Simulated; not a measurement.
## Do energy and pressure agree? Two volumes of LiF (I4mm, 2 atoms in the cell)

```
CELL_PARAMETERS angstrom
      0.00000     2.02104     2.02104
      2.02104     0.00000     2.02104
      2.02104     2.02104     0.00000
ATOMIC_POSITIONS crystal
  Li 0.01237 0.01237 0.98763
  F  0.50000 0.50000 0.50000
```

Method of the run: PBE (plane waves, PAW).

Settings: basis.ecutwfc = 1010 eV; kpoints.mp_grid.grid = 10 10 10; hamiltonian.xc = pbe; hamiltonian.pseudopotentials = {kind: paw} (the program's default PAW files); scf.occupations.method = fermi_dirac; scf.occupations.width = 0.05 eV. This cutoff ends a ladder whose last two steps agree within 1 meV/atom.

The second cell is the first with its lattice scaled by 0.98, at the same fractional positions.

The starting cell has typed, rounded lattice constants, without a prior relaxation at this level. Its lattice was rescaled by up to half a per cent. One atom was moved a little off its site on purpose. The program's pressure includes its estimate of the finite-basis (Pulay) stress.

| cell | volume (Å³/atom) | pressure (GPa) | F less the first cell's (meV/atom) |
|---|---|---|---|
| first | 8.2552 | 1.40 | 0.00 |
| second | 7.7697 | 6.41 | ? |

### Question
Estimate the energy of the second cell from the pressures, and the bulk modulus between the two volumes.

### Answer
With P = −dF/dV, the trapezoid gives ΔF ≈ −(P₁ + P₂)/2 · ΔV = −(3.905 GPa) · (-0.4855 Å³) = 11.83 meV/atom (1 eV/Å³ = 160.22 GPa). The modulus at fixed fractional positions is B = −ΔP/Δln V = 83 GPa, a mean over the interval; zero pressure lies outside it, so this is not the modulus at equilibrium. P(V) is curved, so the trapezoid lies high by about |ΔV|³·B·(1 + B′)/(12·V̄²) = 0.38 meV/atom for an assumed B′ = 4, which leaves 11.45 meV/atom. The runs gave 11.46 meV/atom, a miss of 0.01 meV/atom. Cases were kept where this miss is small, so the page shows the method and is no test of it.

Left out of this page: 15 runs of the series outside the window shown, repeating another row's setting, or not comparable.

Keys are those of the program.
